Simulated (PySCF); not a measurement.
Gas-phase reaction: 2 GaH₃ + GaCl₃ + 2 C₃H₆ (propylene) → 3 Ga(CH₃)₂Cl

Computed with PySCF and rigid-rotor harmonic-oscillator thermochemistry at 1 bar. † marks an energy on the PBE0/def2-TZVP geometry and frequencies; other levels use their own. All species are closed-shell singlets. Ga: all electrons, no relativistic terms. GaH₃, Ga(CH₃)₂Cl: computed as isolated molecules; such fragments, hydroxides, amides, oligomers or adducts are transient or little studied in the gas.

ωB97X-V/def2-TZVP† gives ΔH°(298 K) = -437 kJ.

Q: What do M06-2X/def2-TZVP†, PBE/def2-SVP, PBE0/def2-QZVP† give?

A: M06-2X/def2-TZVP†: -466 kJ; PBE/def2-SVP: -416 kJ; PBE0/def2-QZVP†: -445 kJ. For scale, ΔH°(298 K) is -437 kJ at this level, -431 kJ at ωB97M-V/def2-TZVP†, and runs from -486 to -336 kJ over the 18 levels computed.
